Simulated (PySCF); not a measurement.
Gas-phase reaction: 2 SbCl₃ = Sb₂ + 3 Cl₂

Method: PySCF energies (xtb for GFN2) plus ideal-gas RRHO corrections (1 bar). † marks an energy on the PBE0/def2-TZVP geometry and frequencies; other levels use their own. CCSD(T) freezes the core. All species are closed-shell singlets. Sb: scalar-relativistic def2 core potential, no spin-orbit coupling. CCSD(T) isn't extrapolated to the basis-set limit.

LDA/def2-TZVP† gives ΔH°(298 K) = 917 kJ.

Task: What do CCSD(T)/def2-SVP†, GFN2-xTB, ωB97M-V/def2-TZVP† give?

Result: CCSD(T)/def2-SVP†: 815 kJ; GFN2-xTB: 904 kJ; ωB97M-V/def2-TZVP†: 929 kJ. For scale, ΔH°(298 K) is 917 kJ at this level, 929 kJ at ωB97M-V/def2-TZVP†, and runs from 815 to 962 kJ over the 17 levels computed.
